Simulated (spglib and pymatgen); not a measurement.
Na₇Al₂Sb₅ structure problem

The cell below is in an arbitrary setting: basis, origin, orientation and order of atoms are not standard.

```
Na7Al2Sb5
1.0
    9.62893   -11.92515    -3.12333
   13.18181    -8.25421     3.25863
   -8.57286     8.38124    10.42303
Al Na Sb
4 14 10
Direct
  0.36505   0.69618   0.22798
  0.89365   0.34278   0.90318
  0.57065   0.66578   0.58018
  0.04205   0.01918   0.90498
  0.58995   0.94908   0.71938
  0.65795   0.18288   0.01928
  0.92405   0.62568   0.05498
  0.03755   0.84388   0.38668
  0.62415   0.83268   0.13528
  0.23975   0.29928   0.36918
  0.89815   0.51808   0.42148
  0.69595   0.06268   0.43898
  0.27775   0.17908   0.78888
  0.07855   0.13098   0.21478
  0.34575   0.41288   0.08878
  0.01165   0.73628   0.75318
  0.85715   0.23098   0.59338
  0.31155   0.52928   0.67288
  0.16215   0.28958   0.95698
  0.46275   0.71638   0.83278
  0.77355   0.07238   0.85118
  0.79215   0.63338   0.60188
  0.44995   0.97558   0.25968
  0.47295   0.64558   0.97538
  0.16595   0.01318   0.53598
  0.76975   0.34878   0.27218
  0.48575   0.38638   0.54848
  0.14355   0.72858   0.20628
```

Q: Find the space group, the conventional cell and the occupied Wyckoff positions.

A: Monoclinic, point group 2/m, Pearson symbol mP28; the primitive cell holds 28 atoms. Sites, in one of the equivalent choices of origin:

Space group P2₁/m (No. 11); a = 7.690 Å, b = 13.622 Å, c = 8.175 Å, α = 90.00°, β = 117.99°, γ = 90.00°

```tsv
atom	site	symmetry	x	y	z
Na	2e	m	0.0991	0.7500	0.4044
Na	4f	1	0.1098	0.0749	0.4166
Na	4f	1	0.1920	0.5768	0.1171
Na	2e	m	0.4393	0.2500	0.7393
Na	2e	m	0.2326	0.2500	0.1455
Al	4f	1	0.5876	0.0885	0.1609
Sb	4f	1	0.5303	0.1016	0.4641
Sb	4f	1	0.2233	0.0789	0.8498
Sb	2e	m	0.8029	0.2500	0.1615
```

Coordinates from mp-28267 of the Materials Project (computed, not measured). By spglib and pymatgen, symprec 0.01 Å.
